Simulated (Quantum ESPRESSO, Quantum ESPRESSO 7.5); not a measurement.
# Complex bands of TlSrI3 (cubic perovskite type) under compression and tension

How does squeezing or stretching TlSrI3 (cubic perovskite type) change its quality as a tunnel barrier?

Method: plane-wave DFT, PBE, GBRV ultrasoft pseudopotentials, in Quantum ESPRESSO 7.5.

Report form: the programs' logs are mostly left out.

The structure was built from a prototype and need not be the compound's stable phase.

## (1) Set-up

Symmetry: Pm-3m, No. 221, cubic system. The conventional cell has a = 6.005 Å, b = 6.005 Å, c = 6.005 Å, α = 90.00°, β = 90.00°, γ = 90.00°. Nearest to Tl lie 12 I at 4.25 Å. Nearest to I lie 2 Sr at 3.00 Å. Nearest to Sr lie 6 I at 3.00 Å. Farther neighbours and most contacts between anions are not listed.

## (2) SCF with pw.x, a = 6.005 Å

pwcond needs a cell whose third axis lies along the current and stands perpendicular to the other two.

Input file a0.scf.in:

```
&control
  prefix = 'a0.scf'
  outdir = './out'
  pseudo_dir = './pseudo'
  calculation = 'scf'
  tprnfor = .true.
/
&system
  ibrav = 0
  nat = 5
  ntyp = 3
  ecutwfc = 40
  ecutrho = 200
  occupations = 'fixed'
  nbnd = 26
/
&electrons
  conv_thr = 1e-09
  mixing_beta = 0.6
  electron_maxstep = 120
/
ATOMIC_SPECIES
  Tl  204.3800  tl_pbe_v1.2.uspp.F.UPF
  I   126.9045  i_pbe_v1.uspp.F.UPF
  Sr  87.6200  sr_pbe_v1.uspp.F.UPF
CELL_PARAMETERS angstrom
  6.00500000000000 0.00000000000000 0.00000000000000
  0.00000000000000 6.00500000000000 0.00000000000000
  0.00000000000000 0.00000000000000 6.00500000000000
ATOMIC_POSITIONS crystal
  Tl  0.000000000000 0.000000000000 0.000000000000
  I   0.500000000000 0.500000000000 0.000000000000
  Sr  0.500000000000 0.500000000000 0.500000000000
  I   0.500000000000 0.000000000000 0.500000000000
  I   0.000000000000 0.500000000000 0.500000000000
K_POINTS automatic
  4 4 4 0 0 0
```

Run with:

```sh
> OMP_NUM_THREADS=1 mpirun -n 4 pw.x -nk 4 -in a0.scf.in > a0.scf.out
```

Wall time 9 s (4 MPI ranks of AMD EPYC 9R45, shared host); peak memory 0.63 GiB; 34 s of CPU time.

This step gave:

```
free energy                          : -5611.7227 eV
valence top, on the run's zero       : 3.303 eV
conduction bottom, on the run's zero : 5.817 eV
gap by band count                    : 2.515 eV
```

## (3) Complex band structure, a = 6.005 Å

ikind = 0 solves one period of the crystal for all kz, real and complex, at each energy and k across. ewind and epsproj trim the two-dimensional plane-wave basis; nz1 sets the subslabs.

Input file a0.cbs.in:

```
&inputcond
  outdir = './out'
  prefixl = 'a0.scf'
  band_file = 'a0.cbs'
  ikind = 0
  ewind = 4.0
  epsproj = 1e-05
  nz1 = 7
  energy0 = 5.0
  denergy = -0.2
/
3
  0.00000000 0.00000000 1.00000000
  0.50000000 0.00000000 1.00000000
  0.50000000 0.50000000 1.00000000
31
```

Run with:

```sh
> OMP_NUM_THREADS=1 mpirun -n 4 pwcond.x -in a0.cbs.in > a0.cbs.out
```

Run time: 4.7 min. Hardware: 4 MPI ranks; peak memory 0.56 GiB; 19 min of CPU time.

This step gave:

- peak of the smallest κ at the zone centre: 0.265 Å⁻¹
- energy of the peak at the zone centre: 1.6 eV
- peak of the smallest κ at (1/2, 0): 0.261 Å⁻¹
- peak of the smallest κ at (1/2, 1/2): 0.328 Å⁻¹

K across = (0, 0) in the cell's reciprocal vectors; values within 0.0025 1/Å of each other count once, columns are sorted by size at each energy, a dash where no further value was kept. The Im kz of the slowest decaying states by energy, zero at the highest filled level of the SCF mesh:

| energy (eV) | decay 1 (Å⁻¹) | decay 2 (Å⁻¹) | decay 3 (Å⁻¹) |
| --- | --- | --- | --- |
| -1.00 | 0.146 | 0.256 | 0.655 |
| -0.80 | 0.252 | 0.539 | 0.878 |
| -0.40 | 0.18 | 0.335 | 0.36 |
| -0.20 | 0.085 | 0.166 | 0.352 |
| 0.00 | 0.144 | 0.249 | 0.362 |
| 0.20 | 0.178 | 0.29 | 0.366 |
| 0.40 | 0.202 | 0.316 | 0.366 |
| 0.80 | 0.234 | 0.345 | 0.353 |
| 1.00 | 0.245 | 0.342 | 0.352 |
| 1.20 | 0.253 | 0.327 | 0.356 |
| 1.60 | 0.265 | 0.286 | 0.354 |
| 1.80 | 0.258 | 0.269 | 0.35 |
| 2.20 | 0.178 | 0.273 | 0.333 |
| 2.40 | 0.11 | 0.273 | 0.322 |
| 2.80 | 0.27 | 0.29 | 0.36 |
| 3.00 | 0.268 | 0.307 | 0.459 |
| 3.20 | 0.234 | 0.247 | 0.264 |
| 3.60 | 0.182 | 0.254 | 0.418 |
| 3.80 | 0.135 | 0.248 | 0.341 |
| 4.20 | 0.09 | 0.223 | 0.232 |
| 4.40 | 0.113 | 0.223 | 0.268 |
| 4.80 | 0.128 | 0.199 | 0.288 |
| 5.00 | 0.124 | 0.184 | 0.256 |

K across = (1/2, 0) in the cell's reciprocal vectors; values within 0.0025 1/Å of each other count once, columns are sorted by size at each energy, a dash where no further value was kept. The Im kz of the slowest decaying states by energy, zero at the highest filled level of the SCF mesh:

| energy (eV) | decay 1 (Å⁻¹) | decay 2 (Å⁻¹) | decay 3 (Å⁻¹) |
| --- | --- | --- | --- |
| -1.00 | 0.06 | 0.317 | 0.336 |
| -0.80 | 0.201 | 0.345 | 0.42 |
| -0.40 | 0.357 | 0.377 | 0.487 |
| -0.20 | 0.121 | 0.179 | 0.386 |
| 0.00 | 0.033 | 0.167 | 0.246 |
| 0.20 | 0.19 | 0.197 | 0.287 |
| 0.40 | 0.218 | 0.263 | 0.316 |
| 0.80 | 0.246 | 0.348 | 0.365 |
| 1.00 | 0.254 | 0.357 | 0.369 |
| 1.20 | 0.259 | 0.358 | 0.362 |
| 1.60 | 0.257 | 0.332 | 0.362 |
| 1.80 | 0.245 | 0.321 | 0.357 |
| 2.20 | 0.182 | 0.307 | 0.326 |
| 2.40 | 0.115 | 0.277 | 0.303 |
| 2.80 | 0.073 | 0.296 | 0.3 |
| 3.00 | 0.281 | 0.292 | 0.412 |
| 3.20 | 0.257 | 0.287 | 0.36 |
| 3.60 | 0.136 | 0.152 | 0.194 |
| 3.80 | 0.148 | 0.192 | 0.211 |
| 4.20 | 0.252 | 0.258 | 0.273 |
| 4.40 | 0.241 | 0.282 | 0.291 |
| 4.80 | 0.216 | 0.315 | 0.319 |
| 5.00 | 0.201 | 0.326 | 0.337 |

K across = (1/2, 1/2) in the cell's reciprocal vectors; values within 0.0025 1/Å of each other count once, columns are sorted by size at each energy, a dash where no further value was kept. Table of Im kz of the slowest decaying states by energy, zero at the highest filled level of the SCF mesh:

| energy (eV) | decay 1 (Å⁻¹) | decay 2 (Å⁻¹) | decay 3 (Å⁻¹) |
| --- | --- | --- | --- |
| -1.00 | 0.091 | 0.304 | 0.873 |
| -0.80 | 0.168 | 0.326 | 0.85 |
| -0.60 | 0.209 | 0.341 | 0.826 |
| -0.40 | 0.238 | 0.352 | 0.801 |
| -0.20 | 0.259 | 0.36 | 0.773 |
| 0.00 | 0.015 | 0.135 | 0.276 |
| 0.20 | 0.19 | 0.289 | 0.367 |
| 0.40 | 0.271 | 0.3 | 0.366 |
| 0.60 | 0.308 | 0.339 | 0.363 |
| 0.80 | 0.315 | 0.358 | 0.421 |
| 1.00 | 0.321 | 0.351 | 0.489 |
| 1.20 | 0.325 | 0.341 | 0.487 |
| 1.40 | 0.328 | 0.482 | 0.823 |
| 1.60 | 0.313 | 0.33 | 0.475 |
| 1.80 | 0.294 | 0.331 | 0.466 |
| 2.20 | 0.243 | 0.331 | 0.44 |
| 2.40 | 0.206 | 0.329 | 0.423 |
| 2.60 | 0.154 | 0.327 | 0.402 |
| 2.80 | 0.054 | 0.324 | 0.377 |
| 3.00 | 0.32 | 0.344 | 0.695 |
| 3.20 | 0.299 | 0.316 | 0.674 |
| 3.40 | 0.142 | 0.275 | 0.311 |
| 3.60 | 0.304 | 0.351 | 0.631 |
| 3.80 | 0.297 | 0.371 | 0.607 |
| 4.00 | 0.091 | 0.101 | 0.289 |
| 4.20 | 0.15 | 0.156 | 0.28 |
| 4.40 | 0.182 | 0.185 | 0.27 |
| 4.60 | 0.196 | 0.208 | 0.258 |
| 4.80 | 0.201 | 0.225 | 0.245 |
| 5.00 | 0.201 | 0.23 | 0.235 |

## (4) SCF with pw.x, a = 6.197 Å

a1.scf.in, as its differences from the input of step 2:

```diff
@@ -1,3 +1,3 @@
 &control
-  prefix = 'a0.scf'
+  prefix = 'a1.scf'
   outdir = './out'
@@ -26,5 +26,5 @@
 CELL_PARAMETERS angstrom
-  6.00500000000000 0.00000000000000 0.00000000000000
-  0.00000000000000 6.00500000000000 0.00000000000000
-  0.00000000000000 0.00000000000000 6.00500000000000
+  6.19700000000000 0.00000000000000 0.00000000000000
+  0.00000000000000 6.19700000000000 0.00000000000000
+  0.00000000000000 0.00000000000000 6.19700000000000
 ATOMIC_POSITIONS crystal
```

Run with:

```sh
> OMP_NUM_THREADS=1 mpirun -n 4 pw.x -nk 4 -in a1.scf.in > a1.scf.out
```

It took 10 s on 4 MPI ranks; peak memory 0.47 GiB.

Read from the output:

| Item | Value |
| --- | --- |
| free energy | -5612.1022 eV |
| valence top, on the run's zero | 2.486 eV |
| conduction bottom, on the run's zero | 5.015 eV |
| gap by band count | 2.529 eV |

## (5) Complex band structure, a = 6.197 Å

a1.cbs.in, as its differences from the input of step 3:

```diff
@@ -2,4 +2,4 @@
   outdir = './out'
-  prefixl = 'a0.scf'
-  band_file = 'a0.cbs'
+  prefixl = 'a1.scf'
+  band_file = 'a1.cbs'
   ikind = 0
```

Run with:

```sh
> OMP_NUM_THREADS=1 mpirun -n 4 pwcond.x -in a1.cbs.in > a1.cbs.out
```

The job ended after 9.9 min (4 MPI ranks; peak memory 0.98 GiB; 40 min of CPU time).

This step gave:

| Quantity | Value |
| --- | --- |
| peak of the smallest κ at the zone centre | 0.275 Å⁻¹ |
| energy of the peak at the zone centre | 1.8 eV |
| peak of the smallest κ at (1/2, 0) | 0.273 Å⁻¹ |
| peak of the smallest κ at (1/2, 1/2) | 0.34 Å⁻¹ |

K across = (0, 0) in the cell's reciprocal vectors; values within 0.0025 1/Å of each other count once, columns are sorted by size at each energy, a dash where no further value was kept. Table of Im kz of the slowest decaying states by energy, zero at the highest filled level of the SCF mesh:

| energy (eV) | decay 1 (Å⁻¹) | decay 2 (Å⁻¹) | decay 3 (Å⁻¹) |
| --- | --- | --- | --- |
| -1.00 | 0.206 | 0.391 | 0.683 |
| -0.80 | 0.212 | 0.258 | 0.583 |
| -0.40 | 0.175 | 0.329 | 0.361 |
| -0.20 | 0.103 | 0.189 | 0.38 |
| 0.00 | 0.159 | 0.265 | 0.389 |
| 0.20 | 0.192 | 0.307 | 0.393 |
| 0.40 | 0.215 | 0.334 | 0.392 |
| 0.80 | 0.245 | 0.366 | 0.377 |
| 1.00 | 0.255 | 0.365 | 0.375 |
| 1.20 | 0.263 | 0.349 | 0.379 |
| 1.60 | 0.273 | 0.305 | 0.379 |
| 1.80 | 0.275 | 0.375 | 0.515 |
| 2.20 | 0.192 | 0.276 | 0.361 |
| 2.40 | 0.123 | 0.275 | 0.35 |
| 2.80 | 0.27 | 0.322 | 0.35 |
| 3.00 | 0.266 | 0.287 | 0.304 |
| 3.20 | 0.187 | 0.26 | 0.283 |
| 3.60 | 0.237 | 0.247 | 0.435 |
| 3.80 | 0.049 | 0.078 | 0.229 |
| 4.20 | 0.038 | 0.119 | 0.219 |
| 4.40 | 0.127 | 0.208 | 0.327 |
| 4.80 | 0.106 | 0.185 | 0.308 |
| 5.00 | 0.064 | 0.173 | 0.277 |

## (6) Self-consistent run, a = 6.389 Å

a2.scf.in, as its differences from the input of step 4:

```diff
@@ -1,3 +1,3 @@
 &control
-  prefix = 'a1.scf'
+  prefix = 'a2.scf'
   outdir = './out'
@@ -26,5 +26,5 @@
 CELL_PARAMETERS angstrom
-  6.19700000000000 0.00000000000000 0.00000000000000
-  0.00000000000000 6.19700000000000 0.00000000000000
-  0.00000000000000 0.00000000000000 6.19700000000000
+  6.38900000000000 0.00000000000000 0.00000000000000
+  0.00000000000000 6.38900000000000 0.00000000000000
+  0.00000000000000 0.00000000000000 6.38900000000000
 ATOMIC_POSITIONS crystal
```

Run with:

```sh
> OMP_NUM_THREADS=1 mpirun -n 4 pw.x -nk 4 -in a2.scf.in > a2.scf.out
```

It took 9.8 s on 4 MPI ranks; peak memory 0.6 GiB.

This step gave:

| Quantity | Value |
| --- | --- |
| free energy | -5612.2257 eV |
| valence top, on the run's zero | 1.780 eV |
| conduction bottom, on the run's zero | 4.292 eV |
| gap by band count | 2.513 eV |

The run needed 10 iterations to bring the estimated error under 1e-09 Ry.

## (7) Complex bands with pwcond.x, a = 6.389 Å

a2.cbs.in, as its differences from the input of step 5:

```diff
@@ -2,4 +2,4 @@
   outdir = './out'
-  prefixl = 'a1.scf'
-  band_file = 'a1.cbs'
+  prefixl = 'a2.scf'
+  band_file = 'a2.cbs'
   ikind = 0
```

Run with:

```sh
> OMP_NUM_THREADS=1 mpirun -n 4 pwcond.x -in a2.cbs.in > a2.cbs.out
```

The job ended after 7.5 min (4 MPI ranks; peak memory 0.65 GiB; 30 min of CPU time).

Read from the output:

```
peak of the smallest κ at the zone centre : 0.279 Å⁻¹
peak of the smallest κ at (1/2, 0)        : 0.283 Å⁻¹
peak of the smallest κ at (1/2, 1/2)      : 0.349 Å⁻¹
```

K across = (0, 0) in the cell's reciprocal vectors; values within 0.0025 1/Å of each other count once, columns are sorted by size at each energy, a dash where no further value was kept. Table of Im kz of the slowest decaying states by energy, zero at the highest filled level of the SCF mesh:

| energy (eV) | decay 1 (Å⁻¹) | decay 2 (Å⁻¹) | decay 3 (Å⁻¹) |
| --- | --- | --- | --- |
| -1.00 | 0.115 | 0.251 | 0.472 |
| -0.80 | 0.149 | 0.208 | 0.362 |
| -0.60 | 0.346 | 0.486 | 0.831 |
| -0.40 | 0.193 | 0.279 | 0.385 |
| -0.20 | 0.112 | 0.197 | 0.393 |
| 0.00 | 0.17 | 0.276 | 0.414 |
| 0.20 | 0.203 | 0.321 | 0.417 |
| 0.40 | 0.226 | 0.351 | 0.415 |
| 0.60 | 0.242 | 0.371 | 0.409 |
| 0.80 | 0.255 | 0.385 | 0.398 |
| 1.00 | 0.264 | 0.384 | 0.395 |
| 1.20 | 0.27 | 0.367 | 0.4 |
| 1.40 | 0.275 | 0.345 | 0.402 |
| 1.60 | 0.277 | 0.319 | 0.401 |
| 1.80 | 0.279 | 0.288 | 0.398 |
| 2.00 | 0.249 | 0.279 | 0.392 |
| 2.20 | 0.198 | 0.277 | 0.385 |
| 2.40 | 0.122 | 0.274 | 0.375 |
| 2.60 | 0.27 | 0.363 | 0.387 |
| 2.80 | 0.265 | 0.329 | 0.349 |
| 3.00 | 0.245 | 0.259 | 0.332 |
| 3.20 | 0.252 | 0.315 | 0.478 |
| 3.40 | 0.244 | 0.297 | 0.464 |
| 3.60 | 0.059 | 0.111 | 0.234 |
| 3.80 | 0.105 | 0.158 | 0.224 |
| 4.00 | 0.121 | 0.127 | 0.215 |
| 4.20 | 0.018 | 0.118 | 0.207 |
| 4.40 | 0.096 | 0.2 | 0.278 |
| 4.60 | 0.016 | 0.194 | 0.349 |
| 4.80 | 0.185 | 0.322 | 0.363 |
| 5.00 | 0.174 | 0.291 | 0.325 |

K across = (1/2, 0) in the cell's reciprocal vectors; values within 0.0025 1/Å of each other count once, columns are sorted by size at each energy, a dash where no further value was kept. The Im kz of the slowest decaying states by energy, zero at the highest filled level of the SCF mesh:

| energy (eV) | decay 1 (Å⁻¹) | decay 2 (Å⁻¹) | decay 3 (Å⁻¹) |
| --- | --- | --- | --- |
| -1.00 | 0.07 | 0.14 | 0.221 |
| -0.80 | 0.036 | 0.157 | 0.344 |
| -0.60 | 0.254 | 0.373 | 0.396 |
| -0.40 | 0.362 | 0.393 | 0.466 |
| -0.20 | 0.136 | 0.19 | 0.406 |
| 0.00 | 0.035 | 0.191 | 0.271 |
| 0.20 | 0.217 | 0.224 | 0.319 |
| 0.40 | 0.246 | 0.299 | 0.352 |
| 0.60 | 0.261 | 0.362 | 0.374 |
| 0.80 | 0.272 | 0.389 | 0.41 |
| 1.00 | 0.279 | 0.4 | 0.478 |
| 1.20 | 0.283 | 0.39 | 0.406 |
| 1.40 | 0.283 | 0.376 | 0.408 |
| 1.60 | 0.279 | 0.361 | 0.408 |
| 1.80 | 0.267 | 0.346 | 0.404 |
| 2.20 | 0.204 | 0.322 | 0.362 |
| 2.40 | 0.13 | 0.31 | 0.314 |
| 2.60 | 0.237 | 0.307 | 0.367 |
| 2.80 | 0.083 | 0.3 | 0.352 |
| 3.00 | 0.292 | 0.334 | 0.359 |
| 3.20 | 0.024 | 0.049 | 0.107 |
| 3.40 | 0.192 | 0.199 | 0.275 |
| 3.60 | 0.239 | 0.258 | 0.264 |
| 3.80 | 0.221 | 0.253 | 0.273 |
| 4.00 | 0.174 | 0.239 | 0.298 |
| 4.20 | 0.099 | 0.224 | 0.318 |
| 4.40 | 0.206 | 0.333 | 0.356 |
| 4.60 | 0.184 | 0.346 | 0.368 |
| 4.80 | 0.157 | 0.356 | 0.381 |
| 5.00 | 0.118 | 0.356 | 0.365 |

K across = (1/2, 1/2) in the cell's reciprocal vectors; values within 0.0025 1/Å of each other count once, columns are sorted by size at each energy, a dash where no further value was kept. The Im kz of the slowest decaying states by energy, zero at the highest filled level of the SCF mesh:

| energy (eV) | decay 1 (Å⁻¹) | decay 2 (Å⁻¹) | decay 3 (Å⁻¹) |
| --- | --- | --- | --- |
| -1.00 | 0.105 | 0.282 | 0.801 |
| -0.80 | 0.203 | 0.326 | 0.825 |
| -0.40 | 0.276 | 0.374 | 0.822 |
| -0.20 | 0.296 | 0.388 | 0.792 |
| 0.00 | 0.016 | 0.13 | 0.311 |
| 0.20 | 0.216 | 0.322 | 0.402 |
| 0.40 | 0.307 | 0.331 | 0.403 |
| 0.80 | 0.342 | 0.398 | 0.511 |
| 1.00 | 0.346 | 0.391 | 0.513 |
| 1.20 | 0.348 | 0.382 | 0.51 |
| 1.60 | 0.349 | 0.353 | 0.497 |
| 1.80 | 0.333 | 0.348 | 0.485 |
| 2.20 | 0.278 | 0.343 | 0.454 |
| 2.40 | 0.237 | 0.339 | 0.432 |
| 2.80 | 0.062 | 0.329 | 0.369 |
| 3.00 | 0.248 | 0.322 | 0.377 |
| 3.20 | 0.315 | 0.426 | 0.662 |
| 3.60 | 0.112 | 0.123 | 0.297 |
| 3.80 | 0.18 | 0.187 | 0.286 |
| 4.20 | 0.233 | 0.245 | 0.26 |
| 4.40 | 0.241 | 0.244 | 0.262 |
| 4.80 | 0.205 | 0.239 | 0.28 |
| 5.00 | 0.178 | 0.231 | 0.281 |

## (8) Ground state, a = 6.58 Å

a3.scf.in, as its differences from the input of step 6:

```diff
@@ -1,3 +1,3 @@
 &control
-  prefix = 'a2.scf'
+  prefix = 'a3.scf'
   outdir = './out'
@@ -26,5 +26,5 @@
 CELL_PARAMETERS angstrom
-  6.38900000000000 0.00000000000000 0.00000000000000
-  0.00000000000000 6.38900000000000 0.00000000000000
-  0.00000000000000 0.00000000000000 6.38900000000000
+  6.58000000000000 0.00000000000000 0.00000000000000
+  0.00000000000000 6.58000000000000 0.00000000000000
+  0.00000000000000 0.00000000000000 6.58000000000000
 ATOMIC_POSITIONS crystal
```

Run with:

```sh
> OMP_NUM_THREADS=1 mpirun -n 4 pw.x -nk 4 -in a3.scf.in > a3.scf.out
```

It took 12 s on 4 MPI ranks; peak memory 0.71 GiB; 48 s of CPU time.

Read from the output:

```
free energy                          : -5612.1633 eV
valence top, on the run's zero       : 1.170 eV
conduction bottom, on the run's zero : 3.641 eV
gap by band count                    : 2.471 eV
```

## (9) Complex bands with pwcond.x, a = 6.58 Å

a3.cbs.in, as its differences from the input of step 7:

```diff
@@ -2,4 +2,4 @@
   outdir = './out'
-  prefixl = 'a2.scf'
-  band_file = 'a2.cbs'
+  prefixl = 'a3.scf'
+  band_file = 'a3.cbs'
   ikind = 0
```

Run with:

```sh
> OMP_NUM_THREADS=1 mpirun -n 4 pwcond.x -in a3.cbs.in > a3.cbs.out
```

Wall time 8.5 min (4 MPI ranks); peak memory 0.68 GiB; 34 min of CPU time.

Numbers from this step:

* peak of the smallest κ at the zone centre: 0.28 Å⁻¹
* energy of the peak at the zone centre: 1.6 eV
* peak of the smallest κ at (1/2, 0): 0.291 Å⁻¹
* peak of the smallest κ at (1/2, 1/2): 0.355 Å⁻¹

(Part 1 of 2 ends here.)

[Logs are printed without paths, hosts, clocks, repeated set-up lines and the standing remarks that a program may print on its own settings, such as how far it seeks lower states.]

[Hosts, paths, dates, database ids (printed as entryN), source tags and the programs' standing remarks are cut or masked in the printed files.]

[Maps of the electrostatic potential energy from the unnamed code leave out the sawtooth potential of an applied field or a dipole correction, so their vacuum need not be flat; planar profiles and work functions include it.]
